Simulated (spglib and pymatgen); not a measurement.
## MnH₂(SO₄)₂: one structure

```cif
data_H4Mn2O16S4
_chemical_formula_sum 'Mn2 H4 S4 O16'
_space_group_name_H-M_alt 'P21/c'
_space_group_IT_number 14
_space_group_name_Hall '-P 2ybc'
_cell_length_a 5.13912
_cell_length_b 8.46151
_cell_length_c 8.52012
_cell_angle_alpha 90.000
_cell_angle_beta 116.824
_cell_angle_gamma 90.000
loop_
_space_group_symop_operation_xyz
  'x, y, z'
  '-x, -y, -z'
  '-x, y+1/2, -z+1/2'
  'x, -y+1/2, z+1/2'
loop_
_atom_site_label
_atom_site_type_symbol
_atom_site_symmetry_multiplicity
_atom_site_Wyckoff_symbol
_atom_site_fract_x
_atom_site_fract_y
_atom_site_fract_z
_atom_site_occupancy
Mn1 Mn 2 a 0.00000 0.00000 0.00000 1
H1 H 4 e 0.56420 0.01810 0.34370 1
S1 S 4 e 0.33820 0.32190 0.27770 1
O1 O 4 e 0.32930 0.41500 0.11520 1
O2 O 4 e 0.37720 0.84850 0.07090 1
O3 O 4 e 0.09320 0.37520 0.30690 1
O4 O 4 e 0.30380 0.15520 0.21960 1
```

Q: List the strongest reflections for neutron radiation (λ = 1.5401 Å).

A: Simulated powder pattern, neutron, λ = 1.5401 Å (kinematic, ideal powder, no thermal factors, coherent scattering alone; the 30 strongest lines at most, above 1 %, up to 2θ = 90°):

```tsv
2θ (°)	I/Imax (%)	hkl
20.41	24	(-1 1 1)
20.97	48	(020)
22.02	87	(110)
23.37	39	(002)
24.04	79	(021)
24.99	66	(-1 1 2)
33.86	33	(031)
36.85	36	(102)
36.98	35	(013)+(-2 1 1)
37.00	32	(-2 1 2)
37.39	24	(130)
38.30	76	(-1 2 3)
38.41	54	(112)
39.24	25	(200)
41.49	100	(-2 2 1)+(023)
42.70	98	(040)
44.95	28	(-2 2 3)
58.81	49	(-1 2 5)+(-3 2 3)
59.41	42	(-1 5 2)
60.49	35	(300)+(104)
61.43	29	(151)
64.21	34	(-1 3 5)+(-3 3 3)
72.27	36	(242)
73.88	26	(-2 5 4)
75.83	25	(-4 1 2)
76.65	32	(331)
77.82	41	(125)
85.37	30	(171)
85.50	37	(154)+(350)
89.79	50	(-2 7 1)+(073)
```

Coordinates from mp-24069 of the Materials Project (computed, not measured). Worked out with spglib and pymatgen to 0.01 Å.
